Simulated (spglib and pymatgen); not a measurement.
# Rb(AsIr)2 in I4/mmm

```cif
data_As4Ir4Rb2
_chemical_formula_sum 'Rb2 As4 Ir4'
_space_group_name_H-M_alt 'I4/mmm'
_space_group_IT_number 139
_space_group_name_Hall '-I 4 2'
_cell_length_a 4.03280
_cell_length_b 4.03280
_cell_length_c 14.02378
_cell_angle_alpha 90.000
_cell_angle_beta 90.000
_cell_angle_gamma 90.000
loop_
_atom_site_label
_atom_site_type_symbol
_atom_site_symmetry_multiplicity
_atom_site_Wyckoff_symbol
_atom_site_fract_x
_atom_site_fract_y
_atom_site_fract_z
_atom_site_occupancy
Rb1 Rb 2 a 0.00000 0.00000 0.00000 1
As1 As 4 e 0.00000 0.00000 0.34880 1
Ir1 Ir 4 d 0.00000 0.50000 0.25000 1
```

Problem. How many optical modes are there at Γ, of which symmetry, and which show in IR and Raman spectra?

Solution. Point group 4/mmm, 5 atoms in the primitive cell, 15 modes. Γ = A1g + B1g + 2Eg + 3A2u + 3Eu. Acoustic: A2u + Eu. IR active: 2A2u + 2Eu. Raman active: A1g + B1g + 2Eg. Silent: none. (Labels as in phonopy's character tables, standard setting.)

Structure: Materials Project mp-1207207, relaxed with DFT. By spglib and pymatgen, symprec 0.01 Å.
